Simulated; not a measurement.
# Ag(100) / 1 layer Fe(100) / Ag(100): resistance against film thickness, part 2 of 3

Aim: what a thin film of another metal adds to the resistance, first Ag(100) / 1 layer Fe(100) / Ag(100).

unnamed code; plane-wave DFT, LDA, PAW files, collinear spin; ballistic transport by layer matching (Landauer), zero bias; PAW set soft_1 (the session's first sound run).

So far. Step 2 (With 1 layer): Open channels over k1 and k2. At 0.0080 eV from the Fermi level, spin up.

## (2) With 1 layer (continued)

Transmission over k1 and k2. At 0.0080 eV from the Fermi level, spin down.

Values, 12 rows by 16 columns, each cell a mean:
```
0.000 0.120 0.544 0.369 0.191 0.375 0.452 0.753 0.818 0.672 0.275 0.418 0.186 0.507 0.411 0.027
0.073 0.678 0.908 0.955 0.954 0.443 0.202 0.149 0.145 0.157 0.260 0.667 0.983 0.932 0.880 0.426
0.042 0.340 0.970 0.990 0.976 0.835 0.537 0.331 0.283 0.388 0.653 0.917 0.986 0.986 0.803 0.172
0.587 0.288 0.541 0.808 0.947 0.990 0.944 0.859 0.821 0.890 0.970 0.986 0.905 0.736 0.381 0.378
0.576 0.440 0.181 0.345 0.729 0.976 0.827 0.635 0.582 0.693 0.914 0.921 0.591 0.224 0.255 0.526
0.342 0.742 0.153 0.164 0.492 0.920 0.641 0.275 0.202 0.373 0.835 0.777 0.353 0.093 0.353 0.859
0.355 0.658 0.154 0.207 0.573 0.945 0.701 0.378 0.303 0.470 0.860 0.836 0.425 0.119 0.322 0.768
0.721 0.272 0.270 0.551 0.859 0.991 0.932 0.860 0.836 0.884 0.963 0.970 0.760 0.423 0.222 0.355
0.277 0.297 0.836 0.944 0.974 0.950 0.810 0.633 0.572 0.692 0.879 0.970 0.965 0.927 0.639 0.271
0.084 0.528 0.938 0.984 0.973 0.697 0.317 0.159 0.134 0.196 0.437 0.852 0.989 0.968 0.840 0.344
0.019 0.488 0.881 0.756 0.622 0.256 0.275 0.412 0.446 0.372 0.210 0.414 0.669 0.819 0.816 0.242
0.000 0.011 0.147 0.119 0.102 0.668 0.613 0.446 0.480 0.470 0.603 0.552 0.043 0.181 0.076 0.000
```
Columns: k1 (b1) from -0.5 to 0.462; rows upwards: k2 (b2) from -0.5 to 0.462.

Spin density in the ca plane at fractional y = 0.000, with atoms of Ag and Fe within 0.2 Å of it.

Values in e/Å³, 5 rows by 16 columns, each cell a mean:
```
0.0 0.0 0.0 0.0 0.0 0.0 0.0 0.0 1.1 1.0 0.0 0.0 0.0 0.0 0.0 0.0
0.0 0.0 0.0 0.0 0.0 0.0 0.0 0.0 0.1 0.0 0.0 0.0 0.0 0.0 0.0 0.0
0.0 0.0 0.0 0.0 0.0 0.0 0.0 0.0 0.0 0.0 0.0 0.0 0.0 0.0 0.0 0.0
0.0 0.0 0.0 0.0 0.0 0.0 0.0 0.0 0.2 0.2 0.0 0.0 0.0 0.0 0.0 0.0
0.0 0.0 0.0 0.0 0.0 0.0 0.0 0.0 1.8 1.6 0.0 0.0 0.0 0.0 0.0 0.0
```
Columns run along c (16.0 Å, from fractional 0.00 to 0.81 of the cell), rows up along a (2.9 Å). Atoms in or near the plane, at fractional coordinates: Ag at (0.05, 0.00), Ag at (0.26, 0.00), Fe at (0.45, 0.00), Ag at (0.64, 0.00).

ELF in the ca plane at fractional y = 0.000, with atoms of Ag and Fe within 0.2 Å of it. It is the smooth field of the valence electrons, not physical close to the nuclei.

Ten even steps from '0' (0.14) to '9' (0.87), each cell a mean:
```
24674200000136753000001486200000146742000001
12443100000023431000000132001000024431000000
00111000000001110000011000011000001110000000
00000000000000000000011111110000000000000000
00000000000000000000011101110000000000000000
01232000000012321000010011001000013320000000
13554100000135542000000354100000135541000001
24885200000147963000001698200000258852000001
```
Columns run along c (16.0 Å, from fractional 0.00 to 0.81 of the cell), rows up along a (2.9 Å). Atoms in or near the plane, at fractional coordinates: Ag at (0.05, 0.00), Ag at (0.26, 0.00), Fe at (0.45, 0.00), Ag at (0.64, 0.00).

Electrostatic potential energy in the ca plane at fractional y = 0.000, with atoms of Ag and Fe within 0.2 Å of it. With pseudopotentials it is smooth inside the atoms' cores, unlike the true potential.

Ten even steps from '0' (-22 eV) to '9' (20 eV), each cell a mean:
```
62442599999733534899994000189999624425999997
84224799999853236999997311589999842247999998
98668999999987679999999877899999986689999999
99999999999999999999999999999999999999999999
99889999999998889999999988999999998899999999
86445899999974458999998544799999864468999999
73332699999832325999995000389999733336999998
52663499999625733899983000179999526634999997
```
Columns run along c (16.0 Å, from fractional 0.00 to 0.81 of the cell; values clipped at the 3rd and 97th percentile), rows up along a (2.9 Å). Atoms in or near the plane, at fractional coordinates: Ag at (0.05, 0.00), Ag at (0.26, 0.00), Fe at (0.45, 0.00), Ag at (0.64, 0.00).

The lead's potential steps by 5.9 meV from period to period, small in itself. The program estimates the junction's conductance to 4.6 % from the k-mesh, 0.5 % from the leads' distance from neutral and 0.8 % from their steps.

By hand: 1/G − 1/G_lead = 1/0.6719 − 1/0.8592 = 0.324 fΩ m² with G in 10¹⁵ S/m²; the program, which takes the two spins apart, gives 0.0699.

## (3) With 3 layers, film layers 3

The stack now holds 3 film layers; the k-mesh follows the cell, and the energies span -0.27 to 0.27 eV.

System of this step: Ag(100) / 3 layers Fe(100) / Ag(100). The cell holds 12 atoms: 9 Ag and 3 Fe. Its edges and angles: a = 2.889 Å, b = 2.889 Å, c = 22.620 Å, α = 90.0°, β = 90.0°, γ = 90.0°. It derives from Ag and Fe. Regions: lead, 9 atoms (9 Ag); films, 3 atoms (3 Fe). The structure is stacked along c, and the current runs across the ab planes.

input.yaml

```yaml
crystal:
  lattice:
    - [2.8893797293, 0.0, 0.0]
    - [0.0, 2.8893797293, 0.0]
    - [0.0, 0.0, 22.6198239456]
  atoms:
    - { symbol: Ag, position: [0.0, 0.0, 0.0451617131] }
    - { symbol: Ag, position: [0.5, 0.5, 0.1354851394] }
    - { symbol: Ag, position: [0.0, 0.0, 0.2258085656] }
    - { symbol: Ag, position: [0.5, 0.5, 0.3161319919] }
    - { symbol: Fe, position: [0.0, 0.0, 0.3924752323], spin: 3.0 }
    - { symbol: Fe, position: [0.5, 0.5, 0.4548382869], spin: 3.0 }
    - { symbol: Fe, position: [0.0, 0.0, 0.5172013414], spin: 3.0 }
    - { symbol: Ag, position: [0.5, 0.5, 0.5935445819] }
    - { symbol: Ag, position: [0.0, 0.0, 0.6838680081] }
    - { symbol: Ag, position: [0.5, 0.5, 0.7741914344] }
    - { symbol: Ag, position: [0.0, 0.0, 0.8645148606] }
    - { symbol: Ag, position: [0.5, 0.5, 0.9548382869] }
magnetization:
  spin_polarized: true
kpoints:
  mp_grid: { grid: [13, 13, 2] }
hamiltonian:
  xc: lda
  pseudopotentials: { kind: paw, paw: { folder: soft_1 }, xc_functional: pbe }
scf:
  occupations: { method: fermi_dirac, width: 0.1 }
output:
  transmission:
    leads: [[0, 1]]
    kmesh: [26, 26]
    e_range: [-0.27, 0.27]
    de: 0.036
  write_potential: true
  write_density: true
  volumetric_format: npy
```

On the command line:

```bash
$ dft run input.yaml --threads 4 --pin off --max-ram 8192MiB --backend cpu --events-out ev --progress --plain --runs-dir out
```

Numbers of over 12 decimals in the logs are rounded to 6 here.

Output:

```text
[...]
Crystal: 12 atoms, lattice volume = 188.842 Å³
Basis set: ecut = 420 eV, 3679 PW (Γ)
Bands: 137, of which v1, the nominal top of the filled ones, is band 110 counted from 1 (109 counted from 0)
Symmetry: 16 space group operations
[...]
k-points: 56 of 338
[...]
Starting moments: Σ|m| = 9 μB on 3 of 12 sites
[...]
points     : 105, standing for a mesh of 26 x 26
[...]
filled         : 39.7 meV over the level at which it is neutral
    channels       : 9.245562e-1 up, 9.245562e-1 down
[...]
slowest decay  : 0.0354 /Å at (0.5000, 0.2308)
  junction   : crystal 0 to crystal 0, -0.70 to 19.88 Å
    transmission   : 8.456239e-1 up, 3.726202e-1 down
[...]
resistance     : 2.0960e-4 Ω µm² beyond half of each lead's own
[key lines of the parts left out:]
SCF converged after 18 iterations
Magnetization: 7.8263 μB (113.4131 up, 105.5869 down)
Free energy (F): -80382.088741 eV
Fermi energy:    17.036263 eV
```

Run time: 68 s. Hardware: 4 threads of AMD EPYC 9B45 (Zen 5), shared host; peak memory 2.1 GiB.

Numbers from this step:

| Property | Result |
| --- | --- |
| free energy | -80382.0887 eV |
| energy at zero smearing | -80381.9870 eV |
| Fermi energy | 17.04 eV |
| magnetization | 7.826 μB |
| absolute magnetization | 8.103 μB |
| step of the lead's potential | 5 meV |
| estimated errors of the lead's conductance | 0, 4.6, 0.6 % (band edges, k-mesh, distance from neutral) |
| lead conductance per cell | 0.9253 G₀ |
| conductance of the junction | 5.54e14 S/m² |
| junction conductance per cell | 0.5975 G₀ |
| estimated errors of the junction's conductance | 0, 0, 5.8, 2, 2.1 % (energy step, band edges, k-mesh, leads' steps, distance from neutral) |
| area resistance that the stack adds (contact term taken off, spin by spin) | 0.2096 fΩ m² |

Per spin. Table of transmission, zone mean by energy, zero at the Fermi level:

```
energy (eV)   T up  T down
     -0.270  0.779   0.274
     -0.234  0.798   0.282
     -0.198  0.811   0.283
     -0.162  0.822   0.268
     -0.126  0.830   0.278
     -0.090  0.835   0.279
     -0.054  0.838   0.321
     -0.018  0.842   0.363
      0.018  0.846   0.373
      0.054  0.856   0.345
      0.090  0.856   0.329
      0.126  0.851   0.319
      0.162  0.866   0.313
      0.198  0.859   0.313
      0.234  0.867   0.284
      0.270  0.870   0.253
```

The conductance of the junction is 5.5e14 S/m², 17 % under the 6.7e14 S/m² of the last finished run.

## (4) With 5 layers, k-mesh 13×13×1, film layers 5

The stack now holds 5 film layers; the k-mesh follows the cell, and the energies span -0.27 to 0.27 eV.

System of this step: Ag(100) / 5 layers Fe(100) / Ag(100). The cell holds 14 atoms: 9 Ag and 5 Fe. Its edges and angles: a = 2.889 Å, b = 2.889 Å, c = 25.441 Å, α = 90.0°, β = 90.0°, γ = 90.0°. It derives from Ag and Fe. Regions: lead, 9 atoms (9 Ag); films, 5 atoms (5 Fe). The structure is stacked along c, and the current runs across the ab planes.

input.yaml, the sections that differ from step 3:

```yaml
crystal:
  lattice:
    - [2.8893797293, 0.0, 0.0]
    - [0.0, 2.8893797293, 0.0]
    - [0.0, 0.0, 25.4411065759]
  atoms:
    - { symbol: Ag, position: [0.0, 0.0, 0.0401535207] }
    - { symbol: Ag, position: [0.5, 0.5, 0.1204605622] }
    - { symbol: Ag, position: [0.0, 0.0, 0.2007676036] }
    - { symbol: Ag, position: [0.5, 0.5, 0.281074645] }
    - { symbol: Fe, position: [0.0, 0.0, 0.3489518285], spin: 3.0 }
    - { symbol: Fe, position: [0.5, 0.5, 0.4043991539], spin: 3.0 }
    - { symbol: Fe, position: [0.0, 0.0, 0.4598464793], spin: 3.0 }
    - { symbol: Fe, position: [0.5, 0.5, 0.5152938047], spin: 3.0 }
    - { symbol: Fe, position: [0.0, 0.0, 0.5707411301], spin: 3.0 }
    - { symbol: Ag, position: [0.5, 0.5, 0.6386183135] }
    - { symbol: Ag, position: [0.0, 0.0, 0.718925355] }
    - { symbol: Ag, position: [0.5, 0.5, 0.7992323964] }
    - { symbol: Ag, position: [0.0, 0.0, 0.8795394378] }
    - { symbol: Ag, position: [0.5, 0.5, 0.9598464793] }
kpoints:
  mp_grid: { grid: [13, 13, 1] }
# magnetization, hamiltonian, scf, output: as in step 3
```

Output:

```text
[...]
Crystal: 14 atoms, lattice volume = 212.395 Å³
Basis set: ecut = 420 eV, 4145 PW (Γ)
Bands: 160, of which v1, the nominal top of the filled ones, is band 126 counted from 1 (125 counted from 0)
Symmetry: 16 space group operations
[...]
k-points: 28 of 169
[...]
Starting moments: Σ|m| = 15 μB on 5 of 14 sites
[...]
points     : 105, standing for a mesh of 26 x 26
[...]
filled         : 52.9 meV over the level at which it is neutral
    channels       : 9.363905e-1 up, 9.363905e-1 down
[...]
slowest decay  : 0.0911 /Å at (0.4231, 0.4231)
  junction   : crystal 0 to crystal 0, -0.70 to 22.70 Å
    transmission   : 8.322374e-1 up, 2.353006e-1 down
[...]
resistance     : 2.9268e-4 Ω µm² beyond half of each lead's own
[key lines of the parts left out:]
SCF converged after 21 iterations
Magnetization: 12.3560 μB (131.6780 up, 119.3220 down)
Free energy (F): -89221.754058 eV
Fermi energy:    17.062327 eV
```

It took 68 s on 4 threads; peak memory 1.9 GiB.

This step gave:

- free energy: -89221.7541 eV
- energy at zero smearing: -89221.6108 eV
- Fermi energy: 17.06 eV
- magnetization: 12.36 μB
- absolute magnetization: 12.76 μB
- step of the lead's potential: 5.8 meV
- ballistic conductance of the lead: 8.61e14 S/m²
- estimated errors of the lead's conductance: 0, 4.6, 0.9 % (band edges, k-mesh, distance from neutral)
- lead conductance per cell: 0.9275 G₀
- conductance of the junction: 4.92e14 S/m²
- junction conductance per cell: 0.5304 G₀
- estimated errors of the junction's conductance: 0, 0, 5.9, 3, 1.5 % (energy step, band edges, k-mesh, leads' steps, distance from neutral)
- area resistance that the stack adds (contact term taken off, spin by spin): 0.2927 fΩ m²

Per spin. The transmission, zone mean by energy, zero at the Fermi level:

```
energy (eV)   T up  T down
     -0.270  0.700   0.259
     -0.234  0.725   0.262
     -0.198  0.738   0.262
     -0.162  0.749   0.242
     -0.126  0.773   0.252
     -0.090  0.787   0.283
     -0.054  0.789   0.246
     -0.018  0.810   0.254
      0.018  0.832   0.235
      0.054  0.846   0.250
      0.090  0.856   0.244
      0.126  0.861   0.239
      0.162  0.867   0.249
      0.198  0.869   0.224
      0.234  0.874   0.226
      0.270  0.870   0.230
```

The conductance of the junction is 4.9e14 S/m², 11 % under the 5.5e14 S/m² of the last finished run, no more than the error estimates, leads' steps apart, of 5.8 and 5.9 % together.

## (5) With 7 layers, k-mesh 13×13×1, film layers 7

The stack now holds 7 film layers; the k-mesh follows the cell, and the energies span -0.27 to 0.27 eV.

System of this step: Ag(100) / 7 layers Fe(100) / Ag(100). The cell holds 16 atoms: 9 Ag and 7 Fe. Its edges and angles: a = 2.889 Å, b = 2.889 Å, c = 28.262 Å, α = 90.0°, β = 90.0°, γ = 90.0°. It derives from Ag and Fe. Regions: lead, 9 atoms (9 Ag); films, 7 atoms (7 Fe). The structure is stacked along c, and the current runs across the ab planes.

input.yaml, the sections that differ from step 4:

```yaml
crystal:
  lattice:
    - [2.8893797293, 0.0, 0.0]
    - [0.0, 2.8893797293, 0.0]
    - [0.0, 0.0, 28.2623892063]
  atoms:
    - { symbol: Ag, position: [0.0, 0.0, 0.0361452102] }
    - { symbol: Ag, position: [0.5, 0.5, 0.1084356307] }
    - { symbol: Ag, position: [0.0, 0.0, 0.1807260512] }
    - { symbol: Ag, position: [0.5, 0.5, 0.2530164717] }
    - { symbol: Fe, position: [0.0, 0.0, 0.3141178402], spin: 3.0 }
    - { symbol: Fe, position: [0.5, 0.5, 0.3640301567], spin: 3.0 }
    - { symbol: Fe, position: [0.0, 0.0, 0.4139424732], spin: 3.0 }
    - { symbol: Fe, position: [0.5, 0.5, 0.4638547898], spin: 3.0 }
    - { symbol: Fe, position: [0.0, 0.0, 0.5137671063], spin: 3.0 }
    - { symbol: Fe, position: [0.5, 0.5, 0.5636794228], spin: 3.0 }
    - { symbol: Fe, position: [0.0, 0.0, 0.6135917393], spin: 3.0 }
    - { symbol: Ag, position: [0.5, 0.5, 0.6746931078] }
    - { symbol: Ag, position: [0.0, 0.0, 0.7469835283] }
    - { symbol: Ag, position: [0.5, 0.5, 0.8192739488] }
    - { symbol: Ag, position: [0.0, 0.0, 0.8915643693] }
    - { symbol: Ag, position: [0.5, 0.5, 0.9638547898] }
# magnetization, kpoints, hamiltonian, scf, output: as in step 4
```

Output:

```text
[...]
Crystal: 16 atoms, lattice volume = 235.949 Å³
Basis set: ecut = 420 eV, 4579 PW (Γ)
Bands: 183, of which v1, the nominal top of the filled ones, is band 142 counted from 1 (141 counted from 0)
Symmetry: 16 space group operations
[...]
k-points: 28 of 169
[...]
Starting moments: Σ|m| = 21 μB on 7 of 16 sites
[...]
points     : 105, standing for a mesh of 26 x 26
[...]
filled         : 36.6 meV over the level at which it is neutral
    channels       : 9.245562e-1 up, 9.245562e-1 down
[...]
slowest decay  : 0.0422 /Å at (0.5000, 0.2308)
  junction   : crystal 0 to crystal 0, -0.70 to 25.52 Å
    transmission   : 8.076062e-1 up, 1.937135e-1 down
[...]
resistance     : 3.3164e-4 Ω µm² beyond half of each lead's own
[key lines of the parts left out:]
SCF converged after 23 iterations
Magnetization: 16.8315 μB (149.9158 up, 133.0842 down)
Free energy (F): -98061.446036 eV
Fermi energy:    17.070845 eV
```

Wall time 90 s (4 threads); peak memory 2.2 GiB; 5.6 min of CPU time.

Numbers from this step:

```yaml
free_energy: -98061.4460 eV
energy_at_zero_smearing: -98061.2653 eV
fermi_energy: 17.07 eV
magnetization: 16.83 μB
absolute_magnetization: 17.35 μB
step_of_the_lead_s_potential: 5.7 meV
ballistic_conductance_of_the_lead: 8.58e14 S/m²
estimated_errors_of_the_lead_s_conductance: 0, 4.6, 0.6 % (band edges, k-mesh, distance from neutral)
lead_conductance_per_cell: 0.9248 G₀
conductance_of_the_junction: 4.57e14 S/m²
junction_conductance_per_cell: 0.4922 G₀
estimated_errors_of_the_junction_s_conductance: 0.3, 0, 5.8, 3.2, 2.2 % (energy step, band edges, k-mesh, leads' steps, distance from neutral)
area_resistance_that_the_stack_adds_contact_term_taken_off_spin_by_spin: 0.3316 fΩ m²
```

Per spin. The transmission, zone mean by energy, zero at the Fermi level:

```
energy (eV)   T up  T down
     -0.270  0.694   0.246
     -0.234  0.721   0.211
     -0.198  0.737   0.203
     -0.162  0.742   0.168
     -0.126  0.756   0.160
     -0.090  0.759   0.151
     -0.054  0.773   0.173
     -0.018  0.809   0.173
      0.018  0.808   0.194
      0.054  0.826   0.175
      0.090  0.826   0.154
      0.126  0.845   0.136
      0.162  0.855   0.143
      0.198  0.860   0.181
      0.234  0.863   0.179
      0.270  0.870   0.168
```

The conductance of the junction is 4.6e14 S/m², 7.2 % under the 4.9e14 S/m² of the last finished run, no more than the error estimates, leads' steps apart, of 5.9 and 5.8 % together.

## (6) With 9 layers, k-mesh 13×13×1, film layers 9

The stack now holds 9 film layers; the k-mesh follows the cell, and the energies span -0.27 to 0.27 eV.

System of this step: Ag(100) / 9 layers Fe(100) / Ag(100). The cell holds 18 atoms: 9 Ag and 9 Fe. Its edges and angles: a = 2.889 Å, b = 2.889 Å, c = 31.084 Å, α = 90.0°, β = 90.0°, γ = 90.0°. It derives from Ag and Fe. Regions: lead, 9 atoms (9 Ag); films, 9 atoms (9 Fe). The structure is stacked along c, and the current runs across the ab planes.

input.yaml, the sections that differ from step 5:

```yaml
crystal:
  lattice:
    - [2.8893797293, 0.0, 0.0]
    - [0.0, 2.8893797293, 0.0]
    - [0.0, 0.0, 31.0836718367]
  atoms:
    - { symbol: Ag, position: [0.0, 0.0, 0.0328645215] }
    - { symbol: Ag, position: [0.5, 0.5, 0.0985935644] }
    - { symbol: Ag, position: [0.0, 0.0, 0.1643226073] }
    - { symbol: Ag, position: [0.5, 0.5, 0.2300516502] }
    - { symbol: Fe, position: [0.0, 0.0, 0.2856072057], spin: 3.0 }
    - { symbol: Fe, position: [0.5, 0.5, 0.3309892739], spin: 3.0 }
    - { symbol: Fe, position: [0.0, 0.0, 0.3763713421], spin: 3.0 }
    - { symbol: Fe, position: [0.5, 0.5, 0.4217534103], spin: 3.0 }
    - { symbol: Fe, position: [0.0, 0.0, 0.4671354785], spin: 3.0 }
    - { symbol: Fe, position: [0.5, 0.5, 0.5125175467], spin: 3.0 }
    - { symbol: Fe, position: [0.0, 0.0, 0.5578996149], spin: 3.0 }
    - { symbol: Fe, position: [0.5, 0.5, 0.6032816831], spin: 3.0 }
    - { symbol: Fe, position: [0.0, 0.0, 0.6486637513], spin: 3.0 }
    - { symbol: Ag, position: [0.5, 0.5, 0.7042193069] }
    - { symbol: Ag, position: [0.0, 0.0, 0.7699483498] }
    - { symbol: Ag, position: [0.5, 0.5, 0.8356773927] }
    - { symbol: Ag, position: [0.0, 0.0, 0.9014064356] }
    - { symbol: Ag, position: [0.5, 0.5, 0.9671354785] }
# magnetization, kpoints, hamiltonian, scf, output: as in step 5
```

Output:

```text
[...]
Crystal: 18 atoms, lattice volume = 259.503 Å³
Basis set: ecut = 420 eV, 5059 PW (Γ)
Bands: 206, of which v1, the nominal top of the filled ones, is band 158 counted from 1 (157 counted from 0)
Symmetry: 16 space group operations
[...]
k-points: 28 of 169
[...]
Starting moments: Σ|m| = 27 μB on 9 of 18 sites
[...]
points     : 105, standing for a mesh of 26 x 26
[...]
filled         : 44.5 meV over the level at which it is neutral
    channels       : 9.245562e-1 up, 9.245562e-1 down
[...]
slowest decay  : 0.0202 /Å at (0.5000, 0.2308)
  junction   : crystal 0 to crystal 0, -0.70 to 28.34 Å
    transmission   : 8.068188e-1 up, 1.341479e-1 down
[...]
resistance     : 3.6304e-4 Ω µm² beyond half of each lead's own
[key lines of the parts left out:]
SCF converged after 23 iterations
Magnetization: 21.2083 μB (168.1041 up, 146.8959 down)
Free energy (F): -106901.131597 eV
Fermi energy:    17.092002 eV
```

The job ended after 1.9 min (4 threads; peak memory 2.7 GiB; 6.8 min of CPU time).

This step gave:

```
free energy                                                                : -106901.1316 eV
energy at zero smearing                                                    : -106900.9129 eV
Fermi energy                                                               : 17.09 eV
magnetization                                                              : 21.21 μB
absolute magnetization                                                     : 21.87 μB
step of the lead's potential                                               : 5.5 meV
ballistic conductance of the lead                                          : 8.60e14 S/m²
estimated errors of the lead's conductance                                 : 0, 4.6, 0.7 % (band edges, k-mesh, distance from neutral)
lead conductance per cell                                                  : 0.9261 G₀
conductance of the junction                                                : 4.37e14 S/m²
junction conductance per cell                                              : 0.4704 G₀
estimated errors of the junction's conductance                             : 0.2, 0, 7, 2.6, 1.6 % (energy step, band edges, k-mesh, leads' steps, distance from neutral)
area resistance that the stack adds (contact term taken off, spin by spin) : 0.3630 fΩ m²
```

Per spin. Transmission, zone mean against energy, zero at the Fermi level:

```
energy (eV)   T up  T down
     -0.270  0.675   0.225
     -0.234  0.707   0.197
     -0.198  0.714   0.156
     -0.162  0.735   0.149
     -0.126  0.746   0.155
     -0.090  0.778   0.127
     -0.054  0.792   0.136
     -0.018  0.798   0.156
      0.018  0.807   0.134
      0.054  0.814   0.138
      0.090  0.828   0.142
      0.126  0.836   0.155
      0.162  0.844   0.162
      0.198  0.853   0.151
      0.234  0.858   0.176
      0.270  0.869   0.148
```

The conductance of the junction is 4.4e14 S/m², 4.4 % under the 4.6e14 S/m² of the last finished run, within the error estimates, leads' steps apart, of 5.8 and 7 %.

(Continued in part 3 of 3.)

[Logs are printed without paths, hosts, clocks, repeated set-up lines and the standing remarks that a program may print on its own settings, such as how far it seeks lower states.]

[Hosts, paths, dates, database ids (printed as entryN), source tags and the programs' standing remarks are cut or masked in the printed files.]
